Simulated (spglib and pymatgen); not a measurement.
**BaMn$_{3}$O$_{6}$ structure problem**

```
BaMn3O6
1.0
   10.63027    -2.02805     0.00000
   10.63027     2.02805     0.00000
   -0.80645     0.00000     5.72628
Ba Mn O
2 6 12
Direct
  0.06780   0.06780   0.28440
  0.93220   0.93220   0.71560
  0.56320   0.56320   0.78220
  0.43680   0.43680   0.21780
  0.70610   0.70610   0.85260
  0.29390   0.29390   0.14740
  0.29430   0.29430   0.64820
  0.70570   0.70570   0.35180
  0.50000   0.50000   0.00000
  0.50000   0.50000   0.50000
  0.64500   0.64500   0.57450
  0.35500   0.35500   0.42550
  0.64380   0.64380   0.06500
  0.35620   0.35620   0.93500
  0.06400   0.06400   0.78120
  0.93600   0.93600   0.21880
  0.22680   0.22680   0.36120
  0.77320   0.77320   0.63880
  0.77080   0.77080   0.13510
  0.22920   0.22920   0.86490
```

Problem. Compute the reciprocal basis b1, b2, b3 (a_i·b_j = 2π δ_ij).

Solution. rows in 1/Å:
```
 0.2955  -1.5491   0.0416
 0.2955   1.5491   0.0416
 0.0000   0.0000   1.0973
```

Zone volume 1.005 Å⁻³.

Problem. Reduce the Γ-centred 6×6×4 Monkhorst–Pack mesh by symmetry and time reversal: how many points are left?

Solution. 47 of 144.

The structure is the DFT-relaxed one (GGA, GGA+U or r2SCAN) of Materials Project entry mp-30153. Analysis: spglib and pymatgen, 0.01 Å.
